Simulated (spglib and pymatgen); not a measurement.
PmP₃ in I4/mmm

```cif
data_P6Pm2
_chemical_formula_sum 'Pm2 P6'
_space_group_name_H-M_alt 'I4/mmm'
_space_group_IT_number 139
_space_group_name_Hall '-I 4 2'
_cell_length_a 3.95935
_cell_length_b 3.95935
_cell_length_c 9.73028
_cell_angle_alpha 90.000
_cell_angle_beta 90.000
_cell_angle_gamma 90.000
loop_
_atom_site_label
_atom_site_type_symbol
_atom_site_symmetry_multiplicity
_atom_site_Wyckoff_symbol
_atom_site_fract_x
_atom_site_fract_y
_atom_site_fract_z
_atom_site_occupancy
Pm1 Pm 2 a 0.00000 0.00000 0.00000 1
P1 P 4 d 0.00000 0.50000 0.25000 1
P2 P 2 b 0.00000 0.00000 0.50000 1
```

Question: Do the factor-group analysis of the Γ-point phonons.

Answer: Point group 4/mmm, 4 atoms in the primitive cell, 12 modes. Γ = B1g + Eg + 3A2u + 3Eu. Acoustic: A2u + Eu. IR active: 2A2u + 2Eu. Raman active: B1g + Eg. Silent: none. (Labels as in phonopy's character tables, standard setting.)

The structure is the DFT-relaxed one (GGA, GGA+U or r2SCAN) of Materials Project entry mp-1186622. Worked out with spglib and pymatgen to 0.01 Å.
